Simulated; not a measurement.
# Size of the site moment on Co (μB)

Cell A: CoCl2 (R-3m), 3 atoms in the cell, k-point mesh 12×12×12 on the run's own vectors. Conventional cell: a = b = 3.499 Å, c = 17.306 Å, α = β = 90.00°, γ = 120.00°.

Cell B: CoH4(ClO)2 (C2/m), 9 atoms in the cell, k-point mesh 10×6×6 on the run's own vectors. Conventional cell: a = 7.385 Å, b = 8.351 Å, c = 3.540 Å, α = γ = 90.00°, β = 99.75°.

All numbers come from an electronic-structure code, plane waves with PAW, the program's default PAW set, cutoff 420 eV, 500 eV for r2SCAN. The structures are at rest with PBE+D3(BJ); other levels are single points on them. HSE06 runs on coarser k-point meshes. Neutral cells; Fermi-Dirac smearing of at most 0.05 eV in the solids, energies taken to zero width. The lattices are those relaxed with PBE+D3(BJ), so at other levels the solids can be strained, which adds to the spread. No structure search was made; lower ones may exist. No Hubbard U is applied. No search over spin orders was made beyond those shown. A dispersion term ran beside these levels; it doesn't touch the electrons. Spin density integrated in a sphere around each atom; mean over the atoms, with the range where they differ.

```
system   PBE  r2SCAN  HSE06
------  ----  ------  -----
A       2.50    2.60      ?
B       2.42    2.52   2.58
```

Question: Fill in the missing entries.

Answer: 
- A, HSE06: 2.67
